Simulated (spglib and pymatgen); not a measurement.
## AlSiNi₆ structure problem

Space group P4/mmm (No. 123); a = 3.497 Å, b = 3.497 Å, c = 6.981 Å, α = 90.00°, β = 90.00°, γ = 90.00°

```json
[
 {"atom": "Al", "site": "1a", "symmetry": "4/mmm", "x": "0.0000", "y": "0.0000", "z": "0.0000"},
 {"atom": "Si", "site": "1b", "symmetry": "4/mmm", "x": "0.0000", "y": "0.0000", "z": "0.5000"},
 {"atom": "Ni", "site": "1c", "symmetry": "4/mmm", "x": "0.5000", "y": "0.5000", "z": "0.0000"},
 {"atom": "Ni", "site": "1d", "symmetry": "4/mmm", "x": "0.5000", "y": "0.5000", "z": "0.5000"},
 {"atom": "Ni", "site": "4i", "symmetry": "2mm.", "x": "0.0000", "y": "0.5000", "z": "0.2570"}
]
```

Task: Which lines does a powder of this crystal give with Cu Kα1 radiation (λ = 1.54056 Å)?

Result: Simulated powder pattern, Cu Kα1, λ = 1.54056 Å (kinematic, ideal powder, no thermal factors, no anomalous dispersion; the 30 strongest lines at most, above 1 %, up to 2θ = 90°):

| 2θ (°) | d (Å) | I/Imax (%) | hkl |
|---|---|---|---|
| 25.45 | 3.497 | 6.5 | (100) |
| 25.50 | 3.490 | 3.2 | (002) |
| 36.30 | 2.473 | 2.6 | (110) |
| 36.34 | 2.470 | 5.3 | (102) |
| 44.89 | 2.018 | 100 | (112) |
| 52.28 | 1.748 | 31 | (200) |
| 52.38 | 1.745 | 15 | (004) |
| 59.02 | 1.564 | 1.1 | (210) |
| 59.04 | 1.563 | 1.1 | (202) |
| 59.11 | 1.562 | 1.1 | (104) |
| 65.33 | 1.427 | 1.6 | (212) |
| 77.08 | 1.236 | 9.0 | (220) |
| 77.16 | 1.235 | 18 | (204) |

The structure is the DFT-relaxed one (GGA, GGA+U or r2SCAN) of Materials Project entry mp-1228041. Analysis: spglib and pymatgen, 0.01 Å.
